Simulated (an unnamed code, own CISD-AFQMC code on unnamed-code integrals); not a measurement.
H2B2O, SMILES `B1BO1` (charge 0, multiplicity 1).

Cartesian coordinates (Å):
```xyz
5

B     -0.7508    -0.1796     0.4009
B      0.7664    -0.1933     0.0093
O     -0.0389     0.9319    -0.0152
H     -1.8857    -0.2623     0.7131
H      1.9090    -0.2967    -0.2662
```
Charge 0, multiplicity 1.

Frozen-core energies in cc-pVTZ from the unnamed code at a geometry from B3LYP-D3(BJ)/def2-TZVP; the HF reference has <S^2> = 0.00 and the T1 diagnostic is 0.015.

| level | energy (Ha) |
|---|---|
| HF | -125.44369 |
| MP2 | -125.86579 |
| CCSD | -125.88246 |
| CCSD(T) | -125.90083 |

**Question.** Estimate the energies of CCSDT, phaseless AFQMC, CISD trial (own CISD-AFQMC code on the unnamed code integrals; ±0.40 mHa) and CCSDT(Q), and give each level's difference from CCSDT(Q).

**Answer.** 
```json
[
 {"level": "MP2", "energy (Ha)": "-125.86579", "difference from CCSDT(Q) (mHa)": "36.48"},
 {"level": "CCSD", "energy (Ha)": "-125.88246", "difference from CCSDT(Q) (mHa)": "19.81"},
 {"level": "CCSD(T)", "energy (Ha)": "-125.90083", "difference from CCSDT(Q) (mHa)": "1.44"},
 {"level": "CCSDT", "energy (Ha)": "-125.90123", "difference from CCSDT(Q) (mHa)": "1.04"},
 {"level": "phaseless AFQMC, CISD trial (own CISD-AFQMC code on the unnamed code integrals; ±0.40 mHa)", "energy (Ha)": "-125.90119", "difference from CCSDT(Q) (mHa)": "1.08"},
 {"level": "CCSDT(Q)", "energy (Ha)": "-125.90227", "difference from CCSDT(Q) (mHa)": "0.00"}
]
```
